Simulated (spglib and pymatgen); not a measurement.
Mn12Ge4N3 structure problem

The cell below is in an arbitrary setting: basis, origin, orientation and order of atoms are not standard.

```xyz
19
Lattice="5.5076 0.0000 8.0974 0.0000 -5.5076 8.0974 5.5076 5.5076 -8.0974" Properties=species:S:1:pos:R:3 pbc="T T T"
Ge     3.8711    -3.4070     8.6101
Ge     6.6249    -0.6533     8.6101
Ge     6.6249    -0.6533     4.2699
Ge     9.3787     2.1005     4.2699
Mn     8.1230    -2.0670    10.4887
Mn     2.4574    -4.9051    10.4887
Mn     9.3787    -0.6533     8.5186
Mn     5.1269     0.7605     2.3913
Mn    10.4262     1.0403     6.4400
Mn     2.8236    -2.3468     6.4400
Mn     5.2849    -1.9090    10.4887
Mn     7.6851     0.3943     6.4400
Mn     5.5647    -1.7008     6.4400
Mn     6.6249    -3.4070    12.4936
Mn     6.6249     2.1005     0.3863
Mn     3.8711    -0.6533     4.3614
N      1.1174    -3.4070     6.4400
N      6.6249     2.1005     2.3913
N      3.8711    -0.6533     6.4400
```

Q: Find the space group, the conventional cell and the occupied Wyckoff positions.

A: Tetragonal, point group 4/m, Pearson symbol tP19; the primitive cell holds 19 atoms. Sites, in one of the equivalent choices of origin:

Space group P4/m (No. 83); a = b = 5.5076 Å, c = 8.0974 Å, α = β = γ = 90.00°

```csv
atom,site,symmetry,x,y,z
Mn,4k,m..,0.3098,0.1925,0.5000
Mn,4j,m..,0.2720,0.2433,0.0000
Mn,2h,4..,0.5000,0.5000,0.2433
Mn,2g,4..,0.0000,0.0000,0.2476
Ge,4i,2..,0.0000,0.5000,0.2320
N,1b,4/m..,0.0000,0.0000,0.5000
N,1a,4/m..,0.0000,0.0000,0.0000
N,1d,4/m..,0.5000,0.5000,0.5000
```

Coordinates from mp-1222504 of the Materials Project (computed, not measured). Analysis: spglib and pymatgen, 0.01 Å.
